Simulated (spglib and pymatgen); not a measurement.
```yaml
crystal:
  lattice:
    - [1.97165, 1.13833, 7.29738]
    - [-1.97165, 1.13833, 7.29738]
    - [0.00000, -2.27666, 7.29738]
  atoms:
    - { symbol: K, position: [0.00000, 0.00000, 0.00000] }
    - { symbol: Lu, position: [0.50000, 0.50000, 0.50000] }
    - { symbol: S, position: [0.76704, 0.76704, 0.76704] }
    - { symbol: S, position: [0.23296, 0.23296, 0.23296] }
```

### Question
Give it as an XYZ file.

### Answer

```xyz
4
Lattice="1.9716 1.1383 7.2974 -1.9716 1.1383 7.2974 0.0000 -2.2767 7.2974" Properties=species:S:1:pos:R:3 pbc="T T T"
K      1.9716     1.1383     7.2974
Lu     0.0000     0.0000    10.9461
S      0.0000     0.0000    16.7921
S      0.0000     0.0000     5.1000
```

Coordinates from mp-1007636 of the Materials Project (computed, not measured). Analysis: spglib and pymatgen, 0.01 Å.
